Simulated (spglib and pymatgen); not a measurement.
Simulated powder pattern, Co Kα, λ = 1.79026 Å (kinematic, ideal powder, no thermal factors, no anomalous dispersion; the 14 strongest lines at most, above 1 %, up to 2θ = 90°):

```json
[
 {"2θ (°)": "6.56", "I/Imax (%)": "18"},
 {"2θ (°)": "26.47", "I/Imax (%)": "8.7"},
 {"2θ (°)": "29.99", "I/Imax (%)": "15"},
 {"2θ (°)": "37.88", "I/Imax (%)": "15"},
 {"2θ (°)": "37.96", "I/Imax (%)": "14"},
 {"2θ (°)": "38.05", "I/Imax (%)": "100"},
 {"2θ (°)": "38.44", "I/Imax (%)": "9.0"},
 {"2θ (°)": "42.65", "I/Imax (%)": "46"},
 {"2θ (°)": "43.08", "I/Imax (%)": "13"},
 {"2θ (°)": "47.24", "I/Imax (%)": "10"},
 {"2θ (°)": "56.72", "I/Imax (%)": "8.6"},
 {"2θ (°)": "61.96", "I/Imax (%)": "17"},
 {"2θ (°)": "79.53", "I/Imax (%)": "9.0"},
 {"2θ (°)": "81.22", "I/Imax (%)": "9.8"}
]
```

To which candidate does the pattern belong?
A) Cs8Ga11Cl, R-3c, hexagonal axes (No. 167), a = b = 10.1668 Å, c = 51.2871 Å, α = β = 90.00°, γ = 120.00°
B) CeZnGa3, I-4m2 (No. 119), a = b = 4.2828 Å, c = 10.7567 Å, α = β = γ = 90.00°
C) Ce2Ga3Cu, P3m1 (No. 156), a = b = 4.3592 Å, c = 7.9524 Å, α = β = 90.00°, γ = 120.00°
D) Ce10Ga5Cl4, I4/mcm (No. 140), a = b = 7.7837 Å, c = 31.2747 Å, α = β = γ = 90.00°

D, Ce10Ga5Cl4, I4/mcm (No. 140), a = b = 7.7837 Å, c = 31.2747 Å, α = β = γ = 90.00°

Other candidates: Ce2Ga3Cu, DFT-relaxed, Materials Project mp-1226999; CeZnGa3, DFT-relaxed, Materials Project mp-1226471; Cs8Ga11Cl, DFT-relaxed, Materials Project mp-1202213.

Coordinates from mp-30276 of the Materials Project (computed, not measured). Worked out with spglib and pymatgen to 0.01 Å.
